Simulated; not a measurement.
**CsGeI3 in Pm-3m**

Space group Pm-3m (No. 221); a = b = c = 5.9861 Å, α = β = γ = 90.00°

| atom | site | symmetry | x | y | z |
|---|---|---|---|---|---|
| Cs | 1a | m-3m | 0.0000 | 0.0000 | 0.0000 |
| Ge | 1b | m-3m | 0.5000 | 0.5000 | 0.5000 |
| I | 3c | 4/mm.m | 0.0000 | 0.5000 | 0.5000 |

All Ge atoms are moved by 0.15 Å along [100], the rest is kept.

### Question
What space group results, and how do the sites split?

### Answer
Tetragonal, point group 4mm (order 8, from 48), Pearson symbol tP5. (No energy is implied.) Sites in one of the equivalent settings:

Space group P4mm (No. 99); a = 5.986 Å, b = 5.986 Å, c = 5.986 Å, α = 90.00°, β = 90.00°, γ = 90.00°

| atom | site | symmetry | x | y | z |
|---|---|---|---|---|---|
| Cs | 1a | 4mm | 0.0000 | 0.0000 | 0.0000 |
| Ge | 1b | 4mm | 0.5000 | 0.5000 | 0.5251 |
| I | 1b | 4mm | 0.5000 | 0.5000 | 0.0000 |
| I | 2c | 2mm. | 0.0000 | 0.5000 | 0.5000 |

The structure was relaxed: PBE, not spin-polarised, no dispersion term. The cell is a decorated prototype, which may or may not be a known phase. Worked out with spglib and pymatgen to 0.01 Å.
